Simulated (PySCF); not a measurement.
H$_{2}$ClFS$_{2}$Si (SMILES F[Si](S)(S)Cl), singlet, at a GFN2-xTB geometry, with bond 7-4 at 2.4 times its length; CASSCF(4,5)/STO-3G (PySCF).

The PySCF input:
```python
from pyscf import gto, scf, mcscf, mp
import numpy

mol = gto.M(
    atom='''
F     0.19926342   -0.73521160   -1.65153215
Si   -0.00808738   -0.12932961   -0.17979150
S    -0.92506199    1.76500518   -0.59239599
S     1.93288925    0.04844367    0.71529475
Cl   -1.13334528   -1.38522737    0.88239552
H    -0.99374705    2.17249407    0.66809774
H     3.18651447    1.82507996   -1.61180856
''',
    basis='sto-3g',
    verbose=4,
)

mf = scf.RHF(mol)
mf.kernel()
mc = mcscf.CASSCF(mf, 5, 4)
mc.fix_spin_(ss=0.0)
noons, natorbs = mcscf.addons.make_natural_orbitals(mp.MP2(mf).run())
mc.kernel(natorbs)
occ = numpy.linalg.eigvalsh(mc.fcisolver.make_rdm1(mc.ci, mc.ncas, mc.nelecas))[::-1]
ss = mc.fcisolver.spin_square(mc.ci, mc.ncas, mc.nelecas)[0]
print('natural occupations', occ.round(4), ' <S^2>', round(ss, 4))
```

Question: Write the output that PySCF gives for this input, abridged.

Answer: 
```
PySCF version 2.14.0

[INPUT] verbose = 4
[INPUT] num. atoms = 7
[INPUT] num. electrons = 74
[INPUT] charge = 0
[INPUT] spin (= nelec alpha-beta = 2S) = 0
[INPUT] symmetry False subgroup None
[INPUT] Mole.unit = angstrom
[INPUT] Symbol           X                Y                Z      unit          X                Y                Z       unit  Magmom
[...]
nuclear repulsion = 440.092273210466
number of shells = 25
number of NR pGTOs = 129
number of NR cGTOs = 43
basis = sto-3g
ecp = {}

******** <class 'pyscf.scf.hf.RHF'> ********
method = RHF
initial guess = minao
damping factor = 0
level_shift factor = 0
DIIS = <class 'pyscf.scf.diis.CDIIS'>
diis_start_cycle = 1
diis_space = 8
diis_damp = 0
SCF conv_tol = 1e-09
SCF conv_tol_grad = None
SCF max_cycles = 50
direct_scf = True
direct_scf_tol = 1e-13
Set gradient conv threshold to 3.16228e-05
Initial guess from minao.
init E= -1624.91039264727
[...]
cycle= 1 E= -1625.16204781829  delta_E= -0.252  |g|= 0.562  |ddm|= 3.37
[...]
cycle= 2 E= -1625.14904680903  delta_E= 0.013  |g|= 0.516  |ddm|= 3.22
[...]
cycle= 3 E= -1625.41267650742  delta_E= -0.264  |g|=  0.3  |ddm|= 2.63
[...]
cycle= 4 E= -1625.50694515267  delta_E= -0.0943  |g|= 0.0498  |ddm|= 1.04
[...]
cycle= 5 E= -1625.50785776159  delta_E= -0.000913  |g|= 0.0374  |ddm|= 0.0927
[...]
cycle= 6 E= -1625.50874621677  delta_E= -0.000888  |g|= 0.0146  |ddm|= 0.0692
[...]
cycle= 7 E= -1625.50891744783  delta_E= -0.000171  |g|= 0.00121  |ddm|= 0.0426
[...]
cycle= 8 E= -1625.50892248493  delta_E= -5.04e-06  |g|= 0.00113  |ddm|= 0.011
[...]
cycle= 9 E= -1625.50892541582  delta_E= -2.93e-06  |g|= 0.000518  |ddm|= 0.00806
[...]
cycle= 10 E= -1625.50892675257  delta_E= -1.34e-06  |g|= 0.000362  |ddm|= 0.00568
[...]
cycle= 11 E= -1625.5089283061  delta_E= -1.55e-06  |g|= 0.00024  |ddm|= 0.00878
[...]
cycle= 12 E= -1625.50892950806  delta_E= -1.2e-06  |g|= 7.26e-05  |ddm|= 0.0143
[...]
cycle= 13 E= -1625.50892954966  delta_E= -4.16e-08  |g|= 1.41e-05  |ddm|= 0.00271
[...]
cycle= 14 E= -1625.50892955034  delta_E= -6.81e-10  |g|= 3.7e-06  |ddm|= 0.000331
[...]
Extra cycle  E= -1625.50892955035  delta_E= -1.09e-11  |g|= 3.27e-06  |ddm|= 1.51e-05
converged SCF energy = -1625.50892955035

******** <class 'pyscf.mp.mp2.RMP2'> ********
nocc = 37, nmo = 43
E(RMP2) = -1625.75488188568  E_corr = -0.245952335323781
E(SCS-RMP2) = -1625.78786676621  E_corr = -0.27893721585519
E_corr(same-spin) = -0.0186987536923237
E_corr(oppo-spin) = -0.227253581631457

[...]
augmented hessian ah_grad_trust_region = 3
kf_trust_region = 3
kf_interval = 4
ci_response_space = 4
ci_grad_trust_region = 3
with_dep4 0
natorb = False
canonicalization = True
sorting_mo_energy = False
ao2mo_level = 2
internal_rotation = False
******** <class 'pyscf.fci.addons.SpinPenaltyFCISolver'> ********
max. cycles = 50
conv_tol = 1e-08
davidson only = True
linear dependence = 1e-12
level shift = 0.001
max iter space = 12
nroots = 1
pspace_size = 400
spin = None
CASCI E = -1625.72956026917  S^2 = 0.0000000
Set conv_tol_grad to 0.000316228
macro iter   1 ( 21 JK    4 micro), CASSCF E = -1625.73451057793  dE = -4.95030877e-03  S^2 = 0.0000000
               |grad[o]|=0.0384  |grad[c]|=0.0143  |ddm|=0.0141  |maxRot[o]|=0.263
macro iter   2 ( 21 JK    4 micro), CASSCF E = -1625.73634313573  dE = -1.83255779e-03  S^2 = 0.0000000
               |grad[o]|=0.0161  |grad[c]|=0.016  |ddm|=0.0135  |maxRot[o]|=0.224
macro iter   3 ( 21 JK    4 micro), CASSCF E = -1625.73675416886  dE = -4.11033129e-04  S^2 = 0.0000000
               |grad[o]|=0.00367  |grad[c]|=0.0024  |ddm|=0.00284  |maxRot[o]|=0.314
macro iter   4 ( 21 JK    4 micro), CASSCF E = -1625.73706692377  dE = -3.12754912e-04  S^2 = 0.0000000
               |grad[o]|=0.0021  |grad[c]|=0.00146  |ddm|=0.00241  |maxRot[o]|=0.313
macro iter   5 ( 21 JK    4 micro), CASSCF E = -1625.73722535439  dE = -1.58430618e-04  S^2 = 0.0000000
               |grad[o]|=0.00116  |grad[c]|=0.000647  |ddm|=0.00143  |maxRot[o]|=0.313
macro iter   6 ( 10 JK    2 micro), CASSCF E = -1625.73724270999  dE = -1.73555995e-05  S^2 = 0.0000000
               |grad[o]|=0.000358  |grad[c]|=0.000332  |ddm|=0.00188  |maxRot[o]|=0.139
macro iter   7 (  6 JK    1 micro), CASSCF E = -1625.73724282880  dE = -1.18811613e-07  S^2 = 0.0000000
               |grad[o]|=8.71e-05  |grad[c]|=9.28e-05  |ddm|=0.000333  |maxRot[o]|=0.00871
macro iter   8 (  3 JK    1 micro), CASSCF E = -1625.73724283379  dE = -4.98675945e-09  S^2 = 0.0000000
               |grad[o]|=3.55e-05  |grad[c]|=3.49e-05  |ddm|=0.000109  |maxRot[o]|=0.000125
1-step CASSCF converged in   8 macro (124 JK  24 micro) steps
CASSCF canonicalization
Density matrix diagonal elements [1.96870808e+00 1.12772172e+00 8.72849737e-01 2.90542876e-02
 1.66617226e-03]
CASSCF energy = -1625.73724283379
CASCI E = -1625.73724283379  E(CI) = -3.40673461416600  S^2 = 0.0000000
natural occupations [1.9702e+00 1.1272e+00 8.7210e-01 2.9400e-02 1.1000e-03]  <S^2> 0.0
```
